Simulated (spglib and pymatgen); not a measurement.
```cif
data_Fe2S8V4
_chemical_formula_sum 'V4 Fe2 S8'
_space_group_name_H-M_alt 'C2/m'
_space_group_IT_number 12
_space_group_name_Hall '-C 2y'
_cell_length_a 12.17297
_cell_length_b 3.19963
_cell_length_c 5.83325
_cell_angle_alpha 90.000
_cell_angle_beta 115.882
_cell_angle_gamma 90.000
loop_
_atom_site_label
_atom_site_type_symbol
_atom_site_symmetry_multiplicity
_atom_site_Wyckoff_symbol
_atom_site_fract_x
_atom_site_fract_y
_atom_site_fract_z
_atom_site_occupancy
V1 V 4 i 0.25961 0.00000 0.31375 1
Fe1 Fe 2 a 0.00000 0.00000 0.00000 1
S1 S 4 i 0.10461 0.00000 0.43714 1
S2 S 4 i 0.36346 0.00000 0.02308 1
```

**Question.** Compute the powder pattern for neutron radiation (λ = 1.5401 Å).

**Answer.** Simulated powder pattern, neutron, λ = 1.5401 Å (kinematic, ideal powder, no thermal factors, coherent scattering alone; the 30 strongest lines at most, above 1 %, up to 2θ = 90°):

| 2θ (°) | I/Imax (%) | hkl |
|---|---|---|
| 16.17 | 73 | (200) |
| 16.87 | 59 | (001) |
| 17.56 | 37 | (-2 0 1) |
| 29.04 | 42 | (110) |
| 29.45 | 20 | (-4 0 1) |
| 34.13 | 56 | (002) |
| 36.28 | 100 | (-3 1 1) |
| 37.33 | 35 | (310) |
| 42.43 | 14 | (-1 1 2) |
| 43.03 | 16 | (-3 1 2) |
| 44.26 | 20 | (202) |
| 44.84 | 19 | (-6 0 1) |
| 45.73 | 30 | (311) |
| 46.84 | 38 | (-5 1 1) |
| 48.24 | 15 | (112) |
| 55.27 | 53 | (-3 1 3) |
| 57.55 | 24 | (020) |
| 58.69 | 15 | (-5 1 3) |
| 59.01 | 29 | (312) |
| 59.75 | 39 | (511) |
| 60.47 | 14 | (601) |
| 61.11 | 21 | (-8 0 2) |
| 67.20 | 17 | (-6 0 4) |
| 68.63 | 35 | (022) |
| 75.36 | 18 | (222) |
| 75.78 | 17 | (-6 2 1) |
| 76.39 | 20 | (-9 1 2) |
| 85.22 | 15 | (910) |
| 88.31 | 17 | (621) |
| 88.86 | 26 | (-8 2 2) |

The structure is the DFT-relaxed one (GGA, GGA+U or r2SCAN) of Materials Project entry mp-561419. By spglib and pymatgen, symprec 0.01 Å.
